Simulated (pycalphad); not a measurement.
Computed with pycalphad from the COST 507 light-alloy database (1999), at 1 atm. The data set is of 1999 and partly superseded. Amounts are mole fractions of atoms.

**Question.** Give the equilibrium state of Ti-18.27Al (wt.%) at 1500 K.

**Answer.** 
```
T = 1500.00 K, P = 101325 Pa, N = 1 mol of atoms
G = -101192 J/mol, H = 13726 J/mol, S = 76.61 J/(mol K)  (SER reference)
chemical potentials (J/mol): Ti -89798, Al -129918
phase             fraction      x(Ti)      x(Al)
HCP_A3              0.7301     0.7117     0.2883
BCC_A2              0.2699     0.7278     0.2722
```

BCC_A2 is bcc; HCP_A3 is hcp.
